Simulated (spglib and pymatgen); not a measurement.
Simulated powder pattern, Cu Kα, λ = 1.54184 Å (kinematic, ideal powder, no thermal factors, no anomalous dispersion; the 14 strongest lines at most, above 1 %, up to 2θ = 90°):

| 2θ (°) | I/Imax (%) |
|---|---|
| 19.99 | 57 |
| 35.72 | 100 |
| 37.85 | 67 |
| 40.62 | 40 |
| 43.16 | 99 |
| 45.66 | 60 |
| 59.23 | 20 |
| 63.22 | 25 |
| 66.46 | 9.9 |
| 68.41 | 11 |
| 72.07 | 29 |
| 81.36 | 11 |
| 84.36 | 17 |
| 86.16 | 14 |

Problem. Which structure gives this pattern?
A. Sc3As2, Pnma (No. 62), a = 7.1570 Å, b = 3.8830 Å, c = 14.7870 Å, α = β = γ = 90.00°
B. Sc7Cl10, C2/m (No. 12), a = 18.9979 Å, b = 3.5562 Å, c = 12.3709 Å, α = γ = 90.00°, β = 90.64°
C. Sc2Co, I4/mcm (No. 140), a = b = 6.2826 Å, c = 5.6274 Å, α = β = γ = 90.00°
D. Sc3As2, P4/m (No. 83), a = b = 10.3641 Å, c = 3.8690 Å, α = β = γ = 90.00°

Solution. C, Sc2Co, I4/mcm (No. 140), a = b = 6.2826 Å, c = 5.6274 Å, α = β = γ = 90.00°

Other candidates: Sc3As2, DFT-relaxed, Materials Project mp-1188926; Sc7Cl10, DFT-relaxed, Materials Project mp-27513; Sc3As2, DFT-relaxed, Materials Project mp-1105852.

Coordinates from mp-30562 of the Materials Project (computed, not measured). (spglib and pymatgen; tolerance 0.01 Å.)
